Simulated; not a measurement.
DFT, PBE, plane waves, the program's default PAW files: unreconstructed Si(100) slab of 4 layers, 2x2, N adatom, atoms displaced (Si16N), unrelaxed, 17 atoms. Basis and mesh were picked for this test and aren't claimed converged.

```
Quantity                                                   Value
------------------------------  --------------------------------
cell                            7.68, 7.68, 15.67 Å; 90, 90, 90°
distance to the nearest atom                      2.06 to 2.39 Å
task                                                single point
k mesh                                                     4×4×1
hamiltonian.xc                                               pbe
kind of files                                                paw
scf.occupations.method                               fermi_dirac
scf.occupations.width                                    0.05 eV
output.forces                                               true
binding of workers (--pin)                                   off
k-point pools (--kpoint-pools)                                 1
memory maximum (--max-ram)                                  8GiB
accuracy                                        medium (default)
basis.precision                                   auto (default)
basis.xc_grid                                        2 (default)
scf.eigensolver.kind                              auto (default)
scf.convergence.dr2_threshold                    1e-07 (default)
scf.lower_state_search                           light (default)
k-points after symmetry                                       10
bands at the start                                            52
electrons                                                     69
plane waves at Γ                                           18081
cutoff (eV)                                                  420
FFT grid                                               54×54×108
symmetry operations                                            1
```

Settings of this run: scf.mixing.algorithm = anderson, scf.mixing.preconditioner = auto, scf.mixing.ndim = 1, scf.algorithm = auto; 4 threads.

```
iteration  dr2 (eV)    Hψ
---------  --------  ----
1           6.28e-1  2925
2           4.27e-2   618
3           1.56e-2   861
4           1.12e-2   797
5           7.37e-3   724
6           7.68e-3   787
7           6.59e-3   750
8           7.25e-3   795
9           6.96e-3   812
10          7.87e-3   813
11          7.90e-3   825
12          9.06e-3   816
13          9.23e-3   843
14          1.07e-2   839
…                 …     …
20          1.84e-2   844
21          1.87e-2   858
22          2.22e-2   844
23          2.23e-2   871
24          2.67e-2   856
25          2.66e-2   883
26          3.20e-2   885
27          3.16e-2   886
…                 …     …
31          4.46e-2  1784
32          1.55e-2  5344
33          7.99e-4  2776
34          1.02e-5  2173
35          9.28e-7  1316
36          8.96e-8  2047
37          2.11e-8  1686
38          2.11e-8  1681
```

It converged after 38 SCF iterations (all cycles of the run, searches included).

Q: Which change of one setting makes this cycle converge in far fewer steps?

A: One answer among several that fit: scf.mixing.ndim = not set (9 SCF iterations (all cycles of the run, searches included)) or scf.mixing.ndim = 4 (9 SCF iterations (all cycles of the run, searches included)) or scf.mixing.ndim = 16 (9 SCF iterations (all cycles of the run, searches included)), all else kept. With more settings changed, the fewest of all runs of this system: scf.mixing.algorithm = auto (default), scf.mixing.ndim = not set, scf.algorithm = direct_min (7). The first change moves the result by: energy under 0.001 meV/atom, forces (largest component) 0.087 meV/Å. Counts are of single runs.

Keys are those of the program.
